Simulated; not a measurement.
# Quick settings and what they miss: YCl3 (C2/m, 8 atoms in the cell)

Self-consistent single point.

```yaml
crystal:
  lattice:
    - [3.39074, -5.86511, 0.00000]
    - [3.39074, 5.86511, 0.00000]
    - [-2.23229, 0.00000, 6.05522]
  atoms:
    - { symbol: Y, position: [0.16642, 0.83358, 0.00000] }
    - { symbol: Y, position: [0.83358, 0.16642, 0.00000] }
    - { symbol: Cl, position: [0.94316, 0.57836, 0.23767] }
    - { symbol: Cl, position: [0.05684, 0.42164, 0.76233] }
    - { symbol: Cl, position: [0.42164, 0.05684, 0.76233] }
    - { symbol: Cl, position: [0.57836, 0.94316, 0.23767] }
    - { symbol: Cl, position: [0.78974, 0.78974, 0.75846] }
    - { symbol: Cl, position: [0.21026, 0.21026, 0.24154] }
```

Level of theory: r2SCAN, default PAW files made with PBE (plane waves).

Base settings: basis.ecutwfc = 500 eV; kpoints.mp_grid.grid = 3 3 3; kpoints.mp_grid.shift = 0.5 0.5 0.5; hamiltonian.xc = r2scan; hamiltonian.pseudopotentials = {kind: paw} (the program's default PAW files); scf.occupations.method = fixed.

Tight run (finer mesh or higher cutoff; not a proven limit): basis.ecutwfc: 500 eV → 700 eV; kpoints.mp_grid.grid: 3 3 3 → 5 5 5; scf.convergence.dr2_threshold: default (1e-07 eV) → 1e-09 eV. It gave top of the valence band (on the code's own zero) 0.86 eV; gap on the k-point mesh 5.39 eV; pressure 2.99 GPa; largest force (vector length) 0.542 eV/Å.

Quick runs, as changes from the base:
- A: the base itself
- B: basis.ecutwfc: 500 eV → 300 eV; kpoints.mp_grid.grid: 3 3 3 → 1 1 1
- C: basis.ecutwfc: 500 eV → 295 eV; kpoints.mp_grid.grid: 3 3 3 → 4 4 4; hamiltonian.xc: r2scan → lda; scf.occupations.method: fixed → methfessel_paxton; scf.occupations.width: default → 0.2 eV; scf.convergence.dr2_threshold: default (1e-07 eV) → 0.001 eV [LDA (PW92)]
- D: basis.ecutwfc: 500 eV → 210 eV; kpoints.mp_grid.grid: 3 3 3 → 2 2 2; hamiltonian.xc: r2scan → lda; scf.occupations.method: fixed → cold; scf.occupations.width: default → 0.5 eV [LDA (PW92)]
- E: basis.ecutwfc: 500 eV → 300 eV; scf.occupations.method: fixed → gaussian; scf.occupations.width: default → 0.5 eV; scf.convergence.dr2_threshold: default (1e-07 eV) → 0.001 eV
- F: basis.ecutwfc: 500 eV → 420 eV; kpoints.mp_grid.grid: 3 3 3 → 2 2 2; hamiltonian.xc: r2scan → b3lyp [B3LYP]
- G: basis.ecutwfc: 500 eV → 420 eV; kpoints.mp_grid.grid: 3 3 3 → 4 4 4; hamiltonian.xc: r2scan → hse06 [HSE06]

Dashes: energy of C, D, F, G, another energy zero; count of C, D, F, G, another kind of functional, whose work the count does not hold.

Gaps are read on each run's own mesh, which may miss the band edges.

† marks runs with another functional, U, potentials or spin treatment: their distance from the tight run is not a convergence error alone.

The count of work is k-points × plane waves × bands × iterations; it is no time. 

Pressures in the table are the program's without its Pulay estimate, at a fixed set of plane waves; the tight run's value above holds the estimate.

The starting cell comes from a database of computed structures (which also holds hypothetical and non-ambient phases and stackings), without a prior relaxation at this level. Its lattice was rescaled by a random factor within 2.5 % of one. The shifted mesh does not hold Γ, so a gap read on it misses any band edge there.

```csv
run,energy less tight (meV/atom),pressure less tight (GPa),largest miss in a force vector (eV/Å),gap on the mesh less tight (eV),count of work / tight
A,1.1,-0.01,0.000,0.091,0.14
B,4.1,-0.42,0.108,0.355,0.0063
C†,–,-3.51,0.401,-0.683,–
D†,–,-12.03,0.308,-0.417,–
E,11.3,-0.39,0.001,0.094,0.055
F†,–,1.53,0.110,1.493,–
G†,–,0.01,0.109,0.934,–
```

Among the runs at the tight run's level, the energy misses run from 1.1 to 11.3 meV/atom.

Left out of this page: 1 run of the series outside the window shown, repeating another row's setting, or not comparable.

Keys are those of the program.
